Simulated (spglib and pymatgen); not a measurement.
Film: TbAgSn, P6₃mc (No. 186), a = b = 4.7079 Å, c = 7.4443 Å, α = β = 90.00°, γ = 120.00°.

Substrate: Ge, Fd-3m, origin choice 1 (No. 227), a = b = c = 5.6749 Å, α = β = γ = 90.00°; face (111).

Question: How well do low-index faces of TbAgSn match Ge (111)? Give a small common cell within about 3 % in length and 1 % in angle.

Answer: This is not unique; one that fits is lattice matching after Zur and McGill, cells up to 250 Å², about 3 % in length and 1 % in angle, strain as put on the film; geometry alone, chemistry at the interface ignored.

```
film face  film meshes  substrate meshes  area (Å²)  side 1 (Å)  side 2 (Å)  angle (°)  strain 1 (%)  strain 2 (%)
---------  -----------  ----------------  ---------  ----------  ----------  ---------  ------------  ------------
(001)                3                 4       55.8        8.03        8.03       60.0          -1.6          -1.6
(100)                6                15      209.2       12.04       17.49       83.4          +0.3          -0.7
(110)             none                 –          –           –           –          –             –             –
(101)                6                17      237.1       14.47       17.49       69.5          -0.3          -0.7
```

Ge: Coordinates from mp-32 of the Materials Project (computed, not measured).

Structure: Materials Project mp-31422, relaxed with DFT. Analysis: spglib and pymatgen, 0.01 Å.
